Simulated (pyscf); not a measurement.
A first-order saddle from PySCF, ωB97X-D3(BJ)/def2-SVP:

```xyz
11

Si    -1.2109    -1.3401    -0.3866
Si    -2.1198     0.4860     0.6912
H     -1.9070    -2.4924     0.2988
H     -1.9520    -1.1998    -1.7009
H     -1.6960     0.6588     2.1159
H     -3.2936     1.4022     0.4952
Ge     0.5620     1.0551    -0.1855
H     -1.0599     1.5671     0.0810
H      1.2874     0.3380     0.9446
H      0.7640     0.6925    -1.6502
H      0.8724     2.5742    -0.0290
```

Surface: singlet, charge 0. Lowest wavenumbers (cm⁻¹): 425i, 109, 160, 205, 271.

**Question.** Which two sides does it connect, and which bonds change?

**Answer.** H₂Si=SiH₂ (SMILES [SiH2]=[SiH2]) + GeH₄ (SMILES [GeH4]) ⇌ H₃Si–SiH₂–GeH₃ (SMILES [SiH3][SiH2][GeH3]), an addition across a multiple bond or ene-type step read from left to right: Ge–H broken and Ge–Si, H–Si formed. At ωB97M-D3(BJ)/def2-TZVP it lies +17.3 kcal/mol from the left side and +71.4 kcal/mol from the right (each side as separated species at their lowest minima found). At the saddle there is also a short Ge–Si contact that neither side keeps. This is the saddle that the search found; another between the same sides may lie lower. Elements up to Kr have no core potential and no relativistic terms here.
